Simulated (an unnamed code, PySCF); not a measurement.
System: SiBr3, charge 0, multiplicity 2. It need not be the lowest isomer of its formula. SMILES: Br[Si](Br)Br
Structure (B3LYP-D3(BJ)/def2-TZVP (unnamed code) minimum search):
```
Si
Br 1 2.2352
Br 1 2.2352 2 109.89
Br 1 2.2352 2 109.89 3 121.03
```
Charge 0, spin multiplicity 2.

Property: vertical ionisation energy (to the singlet state of charge +1; each state is the SCF solution reached for its spin; the molecule has degenerate orbitals, so one determinant may break the symmetry), in eV. Cores are frozen in the correlated levels unless marked. Open shells are spin-unrestricted. No spin-orbit coupling. Frozen are the shells of the preceding noble gas and the d and f shells that filled before the atom's block. No relativistic terms. CBS marks a two-point X^-3 extrapolation of the correlation energy; Hartree-Fock from the larger set. The bracket is a focal-point correction in the basis named.

```tsv
level	program	vertical ionisation energy (eV)	minus last row
HF/def2-QZVPPD	unnamed code	8.83	0.04
r2SCAN/def2-TZVPD	unnamed code	8.84	0.05
B3LYP/def2-TZVPD	unnamed code	8.79	0.00
BHLYP/def2-TZVPD	unnamed code	8.95	0.16
CAM-B3LYP/def2-TZVPD	unnamed code	8.96	0.17
B2PLYP/def2-TZVPD	unnamed code	8.71	-0.08
RI-MP2/CBS(def2-TZVPPD,def2-QZVPPD)	unnamed code	8.79	0.00
CCSD/def2-SVPD	unnamed code	8.78	-0.01
RI-MP2/CBS(def2-TZVPPD,def2-QZVPPD)+[CCSD(T)-MP2]/def2-SVPD	unnamed code	8.74	-0.05
RI-MP2/CBS(def2-TZVPPD,def2-QZVPPD)+[CCSD(T)-MP2]/def2-TZVPPD	unnamed code	8.79	0.00
```

For comparison, minus the highest occupied orbital energy (PySCF): 9.85 eV at HF/def2-TZVPD, 5.87 eV at PBE/def2-TZVPD, 7.92 eV at M06-2X/def2-TZVPD.
